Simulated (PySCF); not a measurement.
Gas-phase reaction: CH₃SiH₃ + 2 Cl₂ + C₂H₂ (acetylene) → SiCl₄ + C₃H₈

Computed with PySCF and rigid-rotor harmonic-oscillator thermochemistry at 1 bar. † marks an energy on the PBE0/def2-TZVP geometry and frequencies; other levels use their own. MP2 freezes the core. 6-31G* has spherical d functions here. All species are closed-shell singlets. MP2 isn't extrapolated to the basis-set limit; its ΔH°(298 K) is -1034.6 kJ in def2-SVP and -1013.4 kJ in def2-TZVPP. The harmonic model lacks anharmonicity and excited electronic states, which grow with temperature; levels with a mode under 35 cm⁻¹ are left out. Internal rotation in CH₃SiH₃, C₃H₈ is treated as a harmonic vibration of one conformer, which makes the entropy rough.

```csv
level,"ΔE electronic, kJ","ΔH°(298 K), kJ","ΔS°(298 K), J/K","ΔG°(800 K), kJ"
HF/6-31G*,-1039,-992,-304,-746
MP2/def2-SVP†,-1080,-1035,-301,-790
PBE0/def2-QZVP†,-1026,-980,-301,-736
PBE0/def2-TZVP,-1032,-987,-301,-742
ωB97X-V/def2-TZVP†,-1037,-991,-301,-747
```
ΔH° is lowest at MP2/def2-SVP† and highest at PBE0/def2-QZVP†. No reference value is set beside these.
